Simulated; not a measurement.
The structure below was handed to an optimiser as a first guess. Al(Me)2(OH2), multiplicity 4.

```xyz
12

Al     0.4421     0.7030     0.5735
C      1.6999     0.0103    -0.8651
H      1.6689    -1.0358    -0.9690
H      2.6899     0.2904    -0.5638
H      1.5622     0.4395    -1.8579
C     -0.8267    -0.6584     1.5238
H     -1.1200    -1.4802     0.9321
H     -1.7288    -0.1630     1.9428
H     -0.2824    -1.0716     2.3340
O     -1.1197     1.1072    -0.7871
H     -1.0369     1.1180    -1.7220
H     -1.9486     0.7405    -0.5415
```
Charge 0, spin multiplicity 4.

Question: Where does a relaxation with PBE0/def2-TZVP, unrestricted take it?

Answer: After 47 energy evaluations the energy has fallen by 48.3 kcal/mol and it ends as a complex of CH5AlO + CH3 (closest contact C6···H12 2.1 Å). Against the intended bonding: No longer counted as bonds: Al1–C6 (2.09 → 4.13 Å). The end point (C1): minimum of the loosely bound pieces.

Final geometry:
```xyz
12

Al     0.9209     1.3266    -0.1634
C      2.3595     0.4131    -1.1910
H      2.3989    -0.6530    -0.9562
H      3.3184     0.8570    -0.9095
H      2.2276     0.5425    -2.2673
C     -1.9100    -0.9817     1.7592
H     -2.0170    -1.9882     1.3763
H     -2.7915    -0.4385     2.0734
H     -0.9244    -0.6063     2.0226
O     -0.8342     0.4568    -0.6846
H     -1.4422     1.0799    -1.0959
H     -1.3061    -0.0083     0.0361
```

At this level the state lies 83.6 kcal/mol above the end found at multiplicity 2. At the end point <S²> = 3.76. Which piece holds the spin is not read from the run. Distances between the pieces and their soft modes are only loosely converged. Bonds are judged by distance (1.2 times the sum of covalent radii, 1.32 for bridging hydrogen, 1.5 where pieces are held stiffly; atoms across a flat four-ring of two O, N, S or halogen bridges, and doubly bridged s-block atoms, are not joined).
